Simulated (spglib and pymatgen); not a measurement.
Film: BaF3, I4/mmm (No. 139), a = b = 4.2448 Å, c = 6.8385 Å, α = β = γ = 90.00°.

Substrate: InP, F-43m (No. 216), a = b = c = 5.9039 Å, α = β = γ = 90.00°; face (001).

How well do low-index faces of BaF3 match InP (001)? Give a small common cell within about 3 % in length and 1 % in angle.

One answer among several that fit: lattice matching after Zur and McGill, cells up to 250 Å², about 3 % in length and 1 % in angle, strain as put on the film; geometry alone, chemistry at the interface ignored.

```json
[
 {"film face": "(001)", "film meshes": "1", "substrate meshes": "1", "area (Å²)": "17.4", "side 1 (Å)": "4.17", "side 2 (Å)": "4.17", "angle (°)": "90.0", "strain 1 (%)": "-1.7", "strain 2 (%)": "-1.7"},
 {"film face": "(100)", "film meshes": "3", "substrate meshes": "5", "area (Å²)": "87.1", "side 1 (Å)": "4.17", "side 2 (Å)": "20.87", "angle (°)": "90.0", "strain 1 (%)": "-1.7", "strain 2 (%)": "+1.7"},
 {"film face": "(110)", "film meshes": "10", "substrate meshes": "12", "area (Å²)": "209.1", "side 1 (Å)": "9.33", "side 2 (Å)": "22.48", "angle (°)": "85.2", "strain 1 (%)": "+2.6", "strain 2 (%)": "-0.6"},
 {"film face": "(101)", "film meshes": "12", "substrate meshes": "12", "area (Å²)": "209.1", "side 1 (Å)": "9.33", "side 2 (Å)": "22.48", "angle (°)": "85.2", "strain 1 (%)": "+2.6", "strain 2 (%)": "-0.5"}
]
```

InP: The structure is the DFT-relaxed one (GGA, GGA+U or r2SCAN) of Materials Project entry mp-20351.

Coordinates from mp-1183303 of the Materials Project (computed, not measured). (spglib and pymatgen; tolerance 0.01 Å.)
